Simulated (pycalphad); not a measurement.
Source of the numbers: pycalphad with the COST 507 light-alloy database (1999); pressure 1 atm. The data set is of 1999 and partly superseded. Kinetics are ignored, which matters at the lower temperatures.

### Question
How does the equilibrium phase assembly of Al-95.59Cu (wt.%) change on cooling from 1777 °C to 257 °C?

### Answer
```
T (°C)  phases above  phases below
------  ------------  ------------
1074.7        liquid  fcc + liquid
1072.1  fcc + liquid           fcc
```
Changes were sought between steps of 40 K, so a narrower field can be missed.
